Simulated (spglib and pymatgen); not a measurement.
Space group P-3m1 (No. 164); a = 4.447 Å, b = 4.447 Å, c = 25.167 Å, α = 90.00°, β = 90.00°, γ = 120.00°

| atom | site | symmetry | x | y | z |
|---|---|---|---|---|---|
| Bi | 2d | 3m. | 0.3333 | 0.6667 | 0.2906 |
| Bi | 2c | 3m. | 0.0000 | 0.0000 | 0.1292 |
| Bi | 2d | 3m. | 0.6667 | 0.3333 | 0.4671 |
| Te | 2d | 3m. | 0.3333 | 0.6667 | 0.0621 |
| Te | 2c | 3m. | 0.0000 | 0.0000 | 0.3587 |
| Te | 2d | 3m. | 0.6667 | 0.3333 | 0.2104 |

**Question.** Expand the sites to the full conventional cell.

**Answer.** 12 atoms, in fractional coordinates:

```
atom       x       y       z
----  ------  ------  ------
Bi    0.3333  0.6667  0.2906
Bi    0.6667  0.3333  0.7094
Bi    0.0000  0.0000  0.1292
Bi    0.0000  0.0000  0.8708
Bi    0.3333  0.6667  0.5329
Bi    0.6667  0.3333  0.4671
Te    0.3333  0.6667  0.0621
Te    0.6667  0.3333  0.9379
Te    0.0000  0.0000  0.3587
Te    0.0000  0.0000  0.6413
Te    0.3333  0.6667  0.7896
Te    0.6667  0.3333  0.2104
```

Coordinates from mp-23224 of the Materials Project (computed, not measured). By spglib and pymatgen, symprec 0.01 Å.
